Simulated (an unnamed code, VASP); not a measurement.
# SnTe2: VASP beside the unnamed code, part 2 of 2

One calculation is typed for both programs; each brings its own data sets. How far apart do they land? The cell is generated by rule, not measured, and may not be a known phase. The cell is taken from a series of runs on this material, whose earlier steps may have relaxed, scaled, displaced or heated it; both programs get it as it stands.

VASP 6.6.1 and the unnamed code.

So far. Step 2 (VASP: single point, PBE, pair 1): The run ends at a pressure of -0.14 GPa, with forces up to 0.29 eV/Å. Step 3 (unnamed code: single point, PBE, pair 1): The run ends at a pressure of -0.13 GPa, with forces up to 0.29 eV/Å.

## (5) VASP: single point, PBE, pair 2

Level of this step: PBE; plane waves and PAW (Sn_d, Te); invented cell (VASP).

With cell and atoms fixed, the geometry can't cause a difference; cores, projectors, grids and the points listed under the comparison can.

File INCAR:

```
SYSTEM = SnTe2
PREC = Accurate
ENCUT = 500
EDIFF = 1E-06
NELM = 120
ISMEAR = 1
SIGMA = 0.2
LREAL = .FALSE.
ALGO = Normal
GGA = PE
NBANDS = 64
LORBIT = 11
LWAVE = .FALSE.
LCHARG = .FALSE.
ISIF = 2
LASPH = .TRUE.
GGA_COMPAT = .FALSE.
KPAR = 2
```

File POSCAR:

```
SnTe2
1.0
    0.0000000000      0.0000000000     -4.4240602484
   -7.0577214653     -7.0577214653      0.0000000000
   -7.0577214653      7.0577214653      0.0000000000
Sn Te
4 8
Direct
    0.0000000000      0.4797575056      0.4997912591
    0.0000000000      0.0202424944      0.0002087409
    0.5000000000      0.0003817634      0.4889317909
    0.5000000000      0.4996182366      0.0110682091
    0.0000000000      0.1962029229      0.5175224636
    0.0000000000      0.6996584580      0.9824775364
    0.0000000000      0.8003415420      0.5175224636
    0.0000000000      0.3037970771      0.9824775364
    0.5000000000      0.9679534088      0.1969859802
    0.5000000000      0.5320465912      0.6988754007
    0.5000000000      0.9679534088      0.8011245993
    0.5000000000      0.5320465912      0.3030140198
```

File KPOINTS:

```
Automatic mesh
0
Gamma
8 4 4
0 0 0
```

Potentials, in the order of the species: Sn_d and Te (PBE family, release 64).

Launch:

```sh
> mpirun -np 2 vasp_std
```

Numbers of over 12 decimals in the logs are rounded to 6 here.

The log of the run:

```text
[... set-up lines as in an earlier step ...]
 entering main loop
       N       E                     dE             d eps       ncg     rms          rms(c)
DAV:   1     0.950481072670E+03    0.95048E+03   -0.42043E+04  6400   0.164E+03
DAV:   2     0.116583250436E+03   -0.83390E+03   -0.81052E+03  6648   0.405E+02
DAV:   3    -0.294578291730E+02   -0.14604E+03   -0.14161E+03  7480   0.172E+02
DAV:   4    -0.398152540812E+02   -0.10357E+02   -0.10135E+02  7456   0.456E+01
[...]
DAV:  13    -0.398362288166E+02   -0.68499E-05   -0.10402E-05  6392   0.112E-02    0.695E-03
DAV:  14    -0.398362323748E+02   -0.35581E-05   -0.48252E-06  6168   0.725E-03    0.298E-03
DAV:  15    -0.398362323996E+02   -0.24838E-07   -0.31806E-07  4392   0.265E-03
   1 F= -.39836232E+02 E0= -.39839933E+02  d E =0.111019E-01
```

Parts of OUTCAR (step 5):

```text
  Total       -0.4923919     -0.3539340     -1.1708316      2.2250354      0.0000000      0.0000000
  in kB       -1.7899520     -1.2866275     -4.2562287      8.0884898      0.0000000      0.0000000
  external PRESSURE =      -2.4442694 kB  Pullay stress =       0.0000000 kB

 POSITION                                       TOTAL-FORCE (eV/Angst)
 -----------------------------------------------------------------------------------
     -6.91338      0.14139      0.00000        -0.100439     -0.093764      0.000000
     -0.14434     -0.14139      0.00000         0.100439      0.093764      0.000000
     -3.45344      3.44805     -2.21203         0.087544      0.040797      0.000000
     -3.60428     -3.44805     -2.21203        -0.087544     -0.040797      0.000000
     -5.03727      2.26778      0.00000         0.030144      0.316201      0.000000
    -11.87205      1.99606      0.00000         0.184287     -0.008759      0.000000
     -9.30112     -1.99606      0.00000        -0.184287      0.008759      0.000000
     -9.07817      4.78994      0.00000        -0.030144     -0.316201      0.000000
     -8.22182     -5.44127     -2.21203         0.330195      0.025917      0.000000
     -8.68750      1.17743     -2.21203        -0.017241     -0.269362      0.000000
    -12.48566     -1.17743     -2.21203         0.017241      0.269362      0.000000
     -5.89363     -1.61645     -2.21203        -0.330195     -0.025917      0.000000
 -----------------------------------------------------------------------------------
    total drift:                               -0.000000      0.000000     -0.000000

  FREE ENERGIE OF THE ION-ELECTRON SYSTEM (eV)
  ---------------------------------------------------
  free  energy   TOTEN  =       -39.8362323996 eV

  energy  without entropy=      -39.8473343304  energy(sigma->0) =      -39.83993304

[... 2 parts as in an earlier step ...]

[... 1 further part left out ...]
[key lines of the parts left out:]
E-fermi :   4.4522
```

The run ends at a pressure of -0.24 GPa, with forces up to 0.33 eV/Å.

## (6) the unnamed code: single point, PBE, pair 2

The same cell, functional, mesh and smearing now go to the unnamed code, which takes its cutoff from its data sets.

The cell is taken from a series of runs on this material, whose earlier steps may have relaxed, scaled, displaced or heated it; both programs get it as it stands.

File input.yaml:

```yaml
crystal:
  lattice:
    - [0.0, 0.0, -4.4240602484]
    - [-7.0577214653, -7.0577214653, 0.0]
    - [-7.0577214653, 7.0577214653, 0.0]
  atoms:
    - { symbol: Sn, position: [0.0, 0.4797575056, 0.4997912591] }
    - { symbol: Sn, position: [0.0, 1.0202424944, 1.0002087409] }
    - { symbol: Sn, position: [0.5, 1.0003817634, 0.4889317909] }
    - { symbol: Sn, position: [0.5, 0.4996182366, 0.0110682091] }
    - { symbol: Te, position: [0.0, 0.1962029229, 0.5175224636] }
    - { symbol: Te, position: [0.0, 0.699658458, -0.0175224636] }
    - { symbol: Te, position: [0.0, 0.800341542, 0.5175224636] }
    - { symbol: Te, position: [0.0, 0.3037970771, -0.0175224636] }
    - { symbol: Te, position: [0.5, -0.0320465912, 0.1969859802] }
    - { symbol: Te, position: [0.5, 0.5320465912, 0.6988754007] }
    - { symbol: Te, position: [0.5, -0.0320465912, 0.8011245993] }
    - { symbol: Te, position: [0.5, 0.5320465912, 0.3030140198] }
kpoints:
  mp_grid: { grid: [8, 4, 4] }
hamiltonian:
  xc: pbe
scf:
  occupations: { method: methfessel_paxton, width: 0.2 }
output:
  forces: true
  stress: true
  eigenvalues: true
```

Launch:

```sh
> dft run input.yaml --threads 4 --pin off --max-ram 14336MiB --backend cpu --events-out ev --progress --plain --runs-dir out
```

The log of the run:

```text
[...]
Crystal: 12 atoms, lattice volume = 440.738 Å³
Basis set: ecut = 420 eV, 8627 PW (Γ), exchange–correlation on 60×144×144 points (8 copies of the dense FFT grid, shifted against one another)
Bands: 111, of which v1, the nominal top of the filled ones, is band 92 counted from 1 (91 counted from 0)
Symmetry: 4 space group operations
[...]
k-points: 50 of 128
[...]
k-point 0: bands = [... 88 lower, 6.1271, 6.1991, 6.4404, 6.6553, 7.0745, 7.1630, 7.2462, 7.4699, ... 15 higher]
  k-point 1: bands = [... 88 lower, 6.2397, 6.3631, 6.4216, 6.5672, 6.9405, 7.1817, 7.3460, 7.4649, ... 15 higher]
  k-point 2: bands = [... 88 lower, 6.3556, 6.3586, 6.4553, 6.5247, 6.9638, 7.2142, 7.2982, 7.4493, ... 15 higher]
  k-point 49: bands = [... 88 lower, 6.3253, 6.3688, 6.4806, 6.5473, 7.6537, 7.6910, 7.6962, 7.7295, ... 15 higher]
[key lines of the parts left out:]
SCF converged after 7 iterations
Free energy (F): -79935.819677 eV
Fermi energy:    6.867428 eV
P = ⅓ Tr σ = -0.2321 GPa (-2.321 kbar)
```

The job ended after 32 s (4 threads of Arm Neoverse V2, shared host; peak memory 2.2 GiB).

The run ends at a pressure of -0.23 GPa, with forces up to 0.33 eV/Å.

## (7) Comparison

What differs besides the data sets and the points named for the pairs above, as far as they apply: the data sets hold 184 valence electrons in the unnamed code (on its default PAW (the set named soft_2) files) and 104 in VASP. Total energies have different zeros and are not compared.

Compared:

```
      quantity  unnamed  VASP  difference
pressure (GPa)   -0.23  -0.24       +0.01
```

Forces on 9 of the 12 atoms, those with the largest forces and the largest differences (eV/Å; atoms numbered as in POSCAR):

```
atom        unnamed x, y, z           VASP x, y, z
 Sn1  -0.095, -0.091, 0.000  -0.100, -0.094, 0.000
 Sn2    0.095, 0.091, 0.000    0.100, 0.094, 0.000
 Te5    0.027, 0.318, 0.000    0.030, 0.316, 0.000
 Te7   -0.188, 0.005, 0.000   -0.184, 0.009, 0.000
 Te8  -0.027, -0.318, 0.000  -0.030, -0.316, 0.000
 Te9    0.333, 0.027, 0.000    0.330, 0.026, 0.000
Te10  -0.015, -0.271, 0.000  -0.017, -0.269, 0.000
Te11    0.015, 0.271, 0.000    0.017, 0.269, 0.000
Te12  -0.333, -0.027, 0.000  -0.330, -0.026, 0.000
```

The forces differ by 2.4 meV/Å r.m.s., which is 1.8 % of the r.m.s. force of 0.139 eV/Å (both taken over all components).

## (8) Summary of results

- r.m.s. force difference (single point, PBE, pair 1): 2.4 meV/Å
- r.m.s. force difference (single point, PBE, pair 2): 2.4 meV/Å

The r.m.s. force difference is 2.4 meV/Å (single point, PBE, pair 2), within the 12 meV/Å picked in this series as the mark of a large difference. The data sets hold unlike numbers of valence electrons (184 in the unnamed code and 104 in VASP), so part of the differences may come from the potentials. How closely two codes agree says nothing of how well the functional describes the real material.

[Lines on the potential files, build, host, timing and source positions are cut from VASP's logs without a mark.]

[Logs are printed without paths, hosts, clocks, repeated set-up lines and the standing remarks that a program may print on its own settings, such as how far it seeks lower states.]

[Hosts, paths, dates, database ids (printed as entryN), source tags and the programs' standing remarks are cut or masked in the printed files.]

[VASP runs that did not converge can be left out without a line of their own.]
